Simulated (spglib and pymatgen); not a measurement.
# Tl2CoI4: a form to analyse

An unreduced description of a crystal follows.

```yaml
crystal:
  lattice:
    - [-8.52157, -3.13327, -8.57697]
    - [5.53439, 9.43348, 11.97786]
    - [10.04756, 0.02801, -2.02605]
  atoms:
    - { symbol: Co, position: [0.40403, 0.10009, 0.46762] }
    - { symbol: Co, position: [0.56083, 0.75689, 0.55814] }
    - { symbol: I, position: [0.21365, 0.66161, 0.24402] }
    - { symbol: I, position: [0.65688, 0.85294, 0.83530] }
    - { symbol: I, position: [0.19058, 0.38664, 0.38879] }
    - { symbol: I, position: [0.30798, 0.00404, 0.19046] }
    - { symbol: I, position: [0.74361, 0.69157, 0.27794] }
    - { symbol: I, position: [0.75121, 0.19537, 0.78174] }
    - { symbol: I, position: [0.77428, 0.47034, 0.63697] }
    - { symbol: I, position: [0.22125, 0.16541, 0.74782] }
    - { symbol: Tl, position: [0.81132, 0.50738, 0.31534] }
    - { symbol: Tl, position: [0.29325, 0.98931, 0.83224] }
    - { symbol: Tl, position: [0.67161, 0.86767, 0.19352] }
    - { symbol: Tl, position: [0.15354, 0.34960, 0.71042] }
```

### Question
Find the space group, the conventional cell and the occupied Wyckoff positions.

### Answer
Monoclinic, point group 2/m, Pearson symbol mP14; the primitive cell holds 14 atoms. Sites, in one of the equivalent choices of origin:

Space group P2₁/m (No. 11); a = 7.758 Å, b = 8.013 Å, c = 9.580 Å, α = γ = 90.00°, β = 108.40°

```csv
atom,site,symmetry,x,y,z
Tl,2e,m,0.7764,0.2500,0.4475
Tl,2e,m,0.2585,0.7500,0.0694
Co,2e,m,0.2169,0.2500,0.2953
I,2e,m,0.3980,0.2500,0.5724
I,4f,1,0.0020,0.0019,0.7670
I,2e,m,0.4178,0.2500,0.1259
```

Structure: Materials Project mp-1208175, relaxed with DFT. By spglib and pymatgen, symprec 0.01 Å.
